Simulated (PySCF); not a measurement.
Bonds broken one at a time in the series Si F-Cl. All species are isolated molecules in the gas phase. Strings in code marks are SMILES.

The dipole moment from two functionals at the same geometries (B3LYP-D3(BJ)/def2-TZVP), both in PySCF: PBE-D3(BJ)/def2-TZVP and B3LYP-D3(BJ)/def2-TZVP. B3LYP has the VWN-RPA correlation part, as in Gaussian. 

| species | B3LYP-D3(BJ)/def2-TZVP (D) |
|---|---|
| radical fragment (`F[Si](F)F`) | 1.22 |
| radical fragment (`[F]`) | 0.00 |
| whole molecule (`F[Si](F)(F)Cl`) | 0.66 |
| radical fragment (`F[Si](F)Cl`) | 1.07 |
| radical fragment (`[Cl]`) | 0.00 |
| whole molecule (`Cl[Si](Cl)(Cl)Cl`) | 0.00 |

Q: What does PBE-D3(BJ)/def2-TZVP give for each?

A: 
- radical fragment (`F[Si](F)F`): 1.03
- radical fragment (`[F]`): 0.00
- whole molecule (`F[Si](F)(F)Cl`): 0.60
- radical fragment (`F[Si](F)Cl`): 0.90
- radical fragment (`[Cl]`): 0.00
- whole molecule (`Cl[Si](Cl)(Cl)Cl`): 0.00
Over these rows, drawn at random from the members with no instability flagged (it was tested for open shells, ions and some series alone), PBE minus B3LYP-D3(BJ): mean -0.07 D, from -0.19 D to 0.00 D.
